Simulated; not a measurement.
Job for the program: R-CCSD(T)/aug-cc-pV(D+d)Z on CH2O2 (SMILES O=CO) with ghost functions, monomers drawn apart or pushed together. Files ending in .json are basis or fitting sets from the Basis Set Exchange.

Input for the program:
```yaml
crystal:
  periodic: [false, false, false]
  atoms:
    - {symbol: O, position_ang: [-0.76671134, -0.71390460, 4.69939561]}
    - {symbol: C, position_ang: [-0.05883431, 0.04665708, 5.30350068]}
    - {symbol: O, position_ang: [0.81438741, 0.89576111, 4.75851405]}
    - {symbol: H, position_ang: [-0.04201694, 0.13889785, 6.39781709]}
    - {symbol: H, position_ang: [0.77674009, 0.79029909, 3.78114132]}
basis:
  gaussian:
    orbitals: aug-cc-pV_D+d_Z.json
    ghost_atoms:
      - {symbol: P, position_ang: [0.11271033, -0.09738755, 0.65611583]}
      - {symbol: H, position_ang: [0.18997398, -1.50760289, 0.67273164]}
      - {symbol: H, position_ang: [-1.29628603, -0.04425188, 0.57333570]}
      - {symbol: H, position_ang: [0.33793871, 0.03680082, -0.73598400]}
magnetization: {spin_polarized: false}
correlation: {method: ccsd_t, electrons: outside_noble_gas}
scf: {lower_state_search: off}
```

The log:

```
WARN dft: RAYON_NUM_THREADS=1 ignored (pool sized by the plan → 1); use --threads N
Functional definition: HF
these checks for a lower state are left out or cut short: stability, starts, cluster_reference, orbital_swaps, neighbouring_geometries, increment
integrals: 0.35 GiB planned
1274 factors; integrals over basis functions are off by at most 1.2e-3 eV
mean field: 0.31 GiB planned
mean field evaluation 1: about -5134.4422 eV, gradient 3.9e1 eV
mean field evaluation 2: about -5134.4437 eV, gradient 3.9e1 eV
mean field evaluation 4: about -5137.3786 eV, gradient 3.4e0 eV
mean field evaluation 8: about -5137.4227 eV, gradient 4.2e-1 eV
mean field -5137.42437075 eV, -188.7968633536 hartree, gradient 2.9e-6 eV, S^2 0.000000; 0 other end points of the search recorded, 0 dependent functions left out
3 core orbitals not correlated
reference -5137.42437075 eV, -188.7968633536 hartree; 9, 9 occupied and 134, 134 virtual orbitals, 1274 factors
second order -14.39805866 eV of doubles, -0.00000000 eV of singles
coupled cluster: 1.03 GiB planned
cycle   1  -14.18104352 eV  change    2.2e-1 eV  update   1.0e-1
cycle   2  -14.58349328 eV  change   -4.0e-1 eV  update   3.1e-2
cycle   3  -14.69330081 eV  change   -1.1e-1 eV  update   1.7e-2
cycle   4  -14.68295639 eV  change    1.0e-2 eV  update   4.0e-3
cycle   5  -14.68063022 eV  change    2.3e-3 eV  update   1.7e-3
cycle   6  -14.68142298 eV  change   -7.9e-4 eV  update   5.2e-4
cycle   7  -14.68128445 eV  change    1.4e-4 eV  update   2.0e-4
cycle   8  -14.68113759 eV  change    1.5e-4 eV  update   7.0e-5
cycle   9  -14.68114713 eV  change   -9.5e-6 eV  update   2.9e-5
cycle  10  -14.68116092 eV  change   -1.4e-5 eV  update   1.1e-5
perturbative correction -0.51857233 eV, -0.0190571816 hartree
Total energy: -5152.62410399 eV, -189.3554432477 hartree
Checks for a lower state left out: stability, starts, cluster_reference, orbital_swaps, neighbouring_geometries, increment
```

The calculation finished and met its thresholds.

Cost: about 23 core-seconds (a rough figure).
